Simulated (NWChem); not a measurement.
System: C3H6OSi; SMILES C1=COC[SiH2]1

NWChem input:

```
start job
memory heap 200 mb stack 900 mb global 1100 mb
geometry units angstroms noautosym nocenter noautoz
  C      0.791453     1.211125     0.000000
  C      1.346440    -0.017559     0.000000
  Si    -0.033383    -1.245102     0.000000
  C     -1.301560     0.198768     0.000000
  O     -0.533307     1.411288     0.000000
  H      1.339163     2.160136     0.000000
  H      2.430031    -0.134277     0.000000
  H     -0.146887    -2.126837     1.204308
  H     -0.146887    -2.126837    -1.204308
  H     -1.953172     0.212654     0.888156
  H     -1.953172     0.212654    -0.888156
end
basis spherical
  * library def2-svp
end
dft
  xc b3lyp
  iterations 150
end
cosmo
  do_cosmo_smd true
  solvent ethanol
end
task dft energy
```

Structure relaxed at the PBE0/def2-SVP level. B3LYP is NWChem's, with the RPA form of VWN correlation. Solvent: ethanol.

Level: B3LYP/def2-SVP with SMD (1 M gas to 1 M solution), gas-phase geometry. Reactions with the solvent are ignored.

### Question
Give the results of this calculation. (B3LYP/def2-SVP, SMD on the gas-phase geometry.) Quantities: solvation free energy (kcal/mol); cavity-dispersion-structure term (kcal/mol); dipole in solution (D).

### Answer
| Item | Value |
|---|---|
| solvation free energy (kcal/mol) | -1.8 |
| cavity-dispersion-structure term (kcal/mol) | 1.4 |
| dipole in solution (D) | 0.31 |
